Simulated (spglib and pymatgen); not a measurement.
A powder of Cr5Si3B is hexagonal.

Simulated powder pattern, Cu Kα, λ = 1.54184 Å (kinematic, ideal powder, no thermal factors, no anomalous dispersion; the 18 strongest lines at most, above 1 %, up to 2θ = 90°):

| 2θ (°) | I/Imax (%) |
|---|---|
| 25.37 | 4.2 |
| 29.38 | 9.9 |
| 31.80 | 12 |
| 38.24 | 10 |
| 39.20 | 38 |
| 41.12 | 20 |
| 43.84 | 100 |
| 44.72 | 45 |
| 46.45 | 78 |
| 58.11 | 6.0 |
| 66.45 | 17 |
| 70.40 | 10.0 |
| 71.05 | 11 |
| 73.01 | 19 |
| 74.28 | 14 |
| 81.85 | 6.8 |
| 84.28 | 5.4 |
| 85.52 | 6.6 |

Assign Miller indices and find the cell.

Centring P, a = 7.020 Å, b = 7.020 Å, c = 4.707 Å, α = 90.00°, β = 90.00°, γ = 120.00°. Lines: 25.37° (1 1 -2 0), 29.38° (2 0 -2 0), 31.80° (1 1 -2 1), 38.24° (0002), 39.20° (2 1 -3 0), 41.12° (1 0 -1 2), 43.84° (2 1 -3 1), 44.72° (3 0 -3 0), 46.45° (1 1 -2 2), 58.11° (3 1 -4 1), 66.45° (2 2 -4 2), 70.40° (3 2 -5 1), 71.05° (4 1 -5 0), 73.01° (2 1 -3 3), 74.28° (4 0 -4 2), 81.85° (0004), 84.28° (4 2 -6 0), 85.52° (3 3 -6 1). The structure behind the pattern has space group P6₃/mcm (No. 193); the lines alone need not fix it.

Structure: Materials Project mp-1189692, relaxed with DFT. By spglib and pymatgen, symprec 0.01 Å.
